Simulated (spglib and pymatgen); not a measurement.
Simulated powder pattern, Cu Kα, λ = 1.54184 Å (kinematic, ideal powder, no thermal factors, no anomalous dispersion; the 14 strongest lines at most, above 1 %, up to 2θ = 90°):

```json
[
 {"2θ (°)": "3.98", "I/Imax (%)": "100"},
 {"2θ (°)": "7.96", "I/Imax (%)": "14"},
 {"2θ (°)": "11.96", "I/Imax (%)": "1.7"},
 {"2θ (°)": "23.08", "I/Imax (%)": "1.9"},
 {"2θ (°)": "23.60", "I/Imax (%)": "2.0"},
 {"2θ (°)": "25.02", "I/Imax (%)": "2.2"},
 {"2θ (°)": "25.69", "I/Imax (%)": "2.1"},
 {"2θ (°)": "27.43", "I/Imax (%)": "1.7"},
 {"2θ (°)": "28.13", "I/Imax (%)": "1.4"},
 {"2θ (°)": "28.22", "I/Imax (%)": "1.5"},
 {"2θ (°)": "29.93", "I/Imax (%)": "1.4"},
 {"2θ (°)": "29.98", "I/Imax (%)": "1.4"},
 {"2θ (°)": "30.09", "I/Imax (%)": "1.3"},
 {"2θ (°)": "30.21", "I/Imax (%)": "3.3"}
]
```

Pick the candidate that matches the pattern.
(A) PbS, C2 (No. 5), a = 5.9657 Å, b = 5.9706 Å, c = 22.3056 Å, α = γ = 90.00°, β = 95.40°
(B) PbS, R3m, hexagonal axes (No. 160), a = b = 4.2253 Å, c = 10.3558 Å, α = β = 90.00°, γ = 120.00°
(C) PbS, C2/m (No. 12), a = 5.9703 Å, b = 5.9694 Å, c = 16.5660 Å, α = γ = 90.00°, β = 94.38°
(D) PbS, C2/m (No. 12), a = 5.9677 Å, b = 5.9658 Å, c = 11.2217 Å, α = γ = 90.00°, β = 95.62°

A, PbS, C2 (No. 5), a = 5.9657 Å, b = 5.9706 Å, c = 22.3056 Å, α = γ = 90.00°, β = 95.40°

Other candidates: PbS, DFT-relaxed, Materials Project mp-1057015; PbS, DFT-relaxed, Materials Project mp-726184; PbS, DFT-relaxed, Materials Project mp-727323.

The structure is the DFT-relaxed one (GGA, GGA+U or r2SCAN) of Materials Project entry mp-561320. Analysis: spglib and pymatgen, 0.01 Å.
